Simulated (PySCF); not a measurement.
Si(F)2(Br)(Me) (CH3BrF2Si), SMILES C[Si](F)(F)Br.

Geometry optimised at r2SCAN-D4/def2-SVP.

Computed with TDA-PBE/def2-SVPD (PySCF 2.14.0).

Vertical excitations. Gas-phase values at a fixed geometry. State labels are in the subgroup Cs.

| state | symmetry | energy (eV) | λ (nm) | f | main pairs |
|---|---|---|---|---|---|
| S1 | A' | 6.98 | 178 | 0.060 | HOMO→LUMO 97 % |
| S2 | A" | 7.00 | 177 | 0.034 | HOMO−1→LUMO 97 % |
| S3 | A' | 7.70 | 161 | 0.005 | HOMO→LUMO+1 95 % |
| S4 | A" | 7.72 | 161 | 0.000 | HOMO−1→LUMO+1 91 % |
| S5 | A" | 7.80 | 159 | 0.000 | HOMO→LUMO+2 93 % |
| S6 | A' | 7.96 | 156 | 0.009 | HOMO−1→LUMO+2 69 %, HOMO−2→LUMO 20 % |
| S7 | A' | 8.07 | 154 | 0.062 | HOMO−2→LUMO 56 %, HOMO→LUMO+3 39 % |
| S8 | A" | 8.17 | 152 | 0.000 | HOMO−1→LUMO+3 99 % |
| S9 | A' | 8.50 | 146 | 0.161 | HOMO→LUMO+3 34 %, HOMO−2→LUMO+1 33 %, HOMO−1→LUMO+2 12 %, HOMO−2→LUMO 9 % |
| S10 | A' | 8.64 | 144 | 0.044 | HOMO→LUMO+4 97 % |
| T1 | A' | 6.60 | 188 | 0 | HOMO→LUMO 98 % |
| T2 | A" | 6.64 | 187 | 0 | HOMO−1→LUMO 98 % |
| T3 | A' | 7.44 | 167 | 0 | HOMO→LUMO+1 81 % |
| T4 | A' | 7.49 | 166 | 0 | HOMO−1→LUMO+2 61 %, HOMO−2→LUMO 17 %, HOMO→LUMO+1 16 % |
Triplets are in the Tamm–Dancoff approximation.
